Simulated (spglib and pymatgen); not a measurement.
```
CELL_PARAMETERS angstrom
      2.21285    -8.52806     0.00000
      2.21285     8.52806     0.00000
      0.00000     0.00000    11.71309
ATOMIC_POSITIONS crystal
  Cs 0.25384 0.74616 0.75000
  Cs 0.74616 0.25384 0.25000
  Dy 0.00000 0.00000 0.00000
  Dy 0.00000 0.00000 0.50000
  Zn 0.53788 0.46212 0.75000
  Zn 0.46212 0.53788 0.25000
  Te 0.61974 0.38026 0.94125
  Te 0.38026 0.61974 0.05875
  Te 0.38026 0.61974 0.44125
  Te 0.61974 0.38026 0.55875
  Te 0.94153 0.05847 0.75000
  Te 0.05847 0.94153 0.25000
```

**Question.** Give it as an XYZ file.

**Answer.** 
```xyz
12
Lattice="2.2128 -8.5281 0.0000 2.2128 8.5281 0.0000 0.0000 0.0000 11.7131" Properties=species:S:1:pos:R:3 pbc="T T T"
Cs     2.2128     4.1985     8.7848
Cs     2.2128    -4.1985     2.9283
Dy     0.0000     0.0000     0.0000
Dy     0.0000     0.0000     5.8565
Zn     2.2128    -0.6461     8.7848
Zn     2.2128     0.6461     2.9283
Te     2.2128    -2.0423    11.0249
Te     2.2128     2.0423     0.6881
Te     2.2128     2.0423     5.1684
Te     2.2128    -2.0423     6.5447
Te     2.2128    -7.5308     8.7848
Te     2.2128     7.5308     2.9283
```

The structure is the DFT-relaxed one (GGA, GGA+U or r2SCAN) of Materials Project entry mp-510462. By spglib and pymatgen, symprec 0.01 Å.
